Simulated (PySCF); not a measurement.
Gas-phase reaction: NO ⇌ N + O

Energies from PySCF, thermal terms from the rigid-rotor harmonic-oscillator model, ideal gas at 1 bar. 'Table' is the NASA 1993 thermochemical table (part measured, part estimated). † marks an energy on the PBE0/def2-TZVP geometry and frequencies; other levels use their own. MP2 and CCSD(T) freeze the core. 6-31G* has spherical d functions here. Open shells (unrestricted): NO (multiplicity 2, electronic degeneracy 4), N (multiplicity 4), O (multiplicity 3, electronic degeneracy 9). Spin-orbit splitting is ignored; it lowers the true energy and changes the entropy of NO, O. B3LYP is the form with VWN-RPA correlation. MP2 isn't extrapolated to the basis-set limit; its ΔH°(298 K) is 595.5 kJ in def2-SVP and 628.5 kJ in def2-TZVPP. CCSD(T) isn't extrapolated to the basis-set limit; its ΔH°(298 K) is 565.4 kJ in def2-SVP and 590.8 kJ in def2-TZVPP. The harmonic model lacks anharmonicity and excited electronic states, which grow with temperature; levels with a mode under 35 cm⁻¹ are left out.

```json
[
 {"level": "table", "ΔH°(298 K), kJ": "630.6", "minus table": "-", "ΔG°(1600 K), kJ": "450.0"},
 {"level": "B3LYP/def2-TZVP†", "ΔH°(298 K), kJ": "639.9", "minus table": "9.3", "ΔG°(1600 K), kJ": "458.3"},
 {"level": "BLYP/def2-TZVP†", "ΔH°(298 K), kJ": "686.2", "minus table": "55.6", "ΔG°(1600 K), kJ": "504.6"},
 {"level": "CCSD(T)/def2-TZVPP†", "ΔH°(298 K), kJ": "590.8", "minus table": "-39.8", "ΔG°(1600 K), kJ": "409.2"},
 {"level": "HF/6-31G*", "ΔH°(298 K), kJ": "196.2", "minus table": "-434.4", "ΔG°(1600 K), kJ": "13.9"},
 {"level": "HF/def2-TZVP†", "ΔH°(298 K), kJ": "216.6", "minus table": "-414.0", "ΔG°(1600 K), kJ": "35.0"},
 {"level": "MP2/def2-SVP†", "ΔH°(298 K), kJ": "595.5", "minus table": "-35.1", "ΔG°(1600 K), kJ": "413.9"},
 {"level": "PBE0/def2-QZVP†", "ΔH°(298 K), kJ": "633.1", "minus table": "2.5", "ΔG°(1600 K), kJ": "451.6"},
 {"level": "ωB97X-V/def2-TZVP†", "ΔH°(298 K), kJ": "648.9", "minus table": "18.3", "ΔG°(1600 K), kJ": "467.3"}
]
```
